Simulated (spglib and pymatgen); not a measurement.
```cif
data_Ge4Ho4Sn4
_chemical_formula_sum 'Ho4 Sn4 Ge4'
_space_group_name_H-M_alt 'Cmcm'
_space_group_IT_number 63
_space_group_name_Hall '-C 2c 2'
_cell_length_a 4.21129
_cell_length_b 16.53610
_cell_length_c 4.02770
_cell_angle_alpha 90.000
_cell_angle_beta 90.000
_cell_angle_gamma 90.000
loop_
_atom_site_label
_atom_site_type_symbol
_atom_site_symmetry_multiplicity
_atom_site_Wyckoff_symbol
_atom_site_fract_x
_atom_site_fract_y
_atom_site_fract_z
_atom_site_occupancy
Ho1 Ho 4 c 0.00000 0.09508 0.25000 1
Sn1 Sn 4 c 0.00000 0.74209 0.25000 1
Ge1 Ge 4 c 0.00000 0.44907 0.25000 1
```

Problem. Which lines does a powder of this crystal give with Cu Kα radiation (λ = 1.54184 Å)?

Solution. Simulated powder pattern, Cu Kα, λ = 1.54184 Å (kinematic, ideal powder, no thermal factors, no anomalous dispersion; the 30 strongest lines at most, above 1 %, up to 2θ = 90°):

| 2θ (°) | d (Å) | I/Imax (%) | hkl |
|---|---|---|---|
| 21.78 | 4.081 | 4.5 | (110) |
| 24.59 | 3.621 | 15 | (021) |
| 26.64 | 3.346 | 3.3 | (130) |
| 32.49 | 2.756 | 22 | (060) |
| 34.48 | 2.601 | 16 | (150) |
| 34.86 | 2.574 | 100 | (131) |
| 39.62 | 2.275 | 3.5 | (061) |
| 42.95 | 2.106 | 16 | (200) |
| 45.02 | 2.014 | 14 | (002) |
| 49.57 | 1.839 | 10 | (081) |
| 50.11 | 1.820 | 4.5 | (221) |
| 50.54 | 1.806 | 1.1 | (112) |
| 54.49 | 1.684 | 1.8 | (190) |
| 54.87 | 1.673 | 9.8 | (260) |
| 56.60 | 1.626 | 8.9 | (062) |
| 57.91 | 1.592 | 7.3 | (152) |
| 59.50 | 1.554 | 8.7 | (191) |
| 59.86 | 1.545 | 2.1 | (261) |
| 63.97 | 1.455 | 9.4 | (202) |
| 65.98 | 1.416 | 5.6 | (1 11 0) |
| 67.64 | 1.385 | 7.9 | (281) |
| 70.50 | 1.336 | 1.6 | (1 11 1) |
| 73.25 | 1.292 | 1.8 | (350) |
| 73.27 | 1.292 | 1.5 | (192) |
| 73.48 | 1.289 | 11 | (331) |
| 73.60 | 1.287 | 8.1 | (262) |
| 76.44 | 1.246 | 10 | (133) |
| 83.46 | 1.158 | 5.9 | (1 11 2) |
| 85.71 | 1.133 | 2.8 | (0 14 1) |
| 86.43 | 1.126 | 2.1 | (083) |

The structure is the DFT-relaxed one (GGA, GGA+U or r2SCAN) of Materials Project entry mp-1077485. Worked out with spglib and pymatgen to 0.01 Å.
